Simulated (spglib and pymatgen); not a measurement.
Cr₇Se₈ structure problem

Cr$_{7}$Se$_{8}$: monoclinic, a = 12.0934 Å, b = 7.5211 Å, c = 8.7969 Å, α = 90.00°, β = 132.58°, γ = 90.00°.

Problem. Give the spacings of the planes (131) and (010) and the angle between them.

Solution. d(131) = 2.137 Å, d(010) = 7.521 Å, angle between normals 31.5°; both lie in the zone [-1 0 1].

Problem. Compute d for (3 -1 -1) and (1 -1 1) and their interplanar angle.

Solution. d(3 -1 -1) = 3.438 Å, d(1 -1 1) = 3.590 Å, angle between normals 47.1°; both lie in the zone [-1 -2 -1].

Problem. Give the spacings of the planes (-1 2 -1) and (123) and the angle between them.

Solution. d(-1 2 -1) = 2.767 Å, d(123) = 1.648 Å, angle between normals 106.0°; both lie in the zone [4 1 -2].

The structure is the DFT-relaxed one (GGA, GGA+U or r2SCAN) of Materials Project entry mp-696673. By spglib and pymatgen, symprec 0.01 Å.
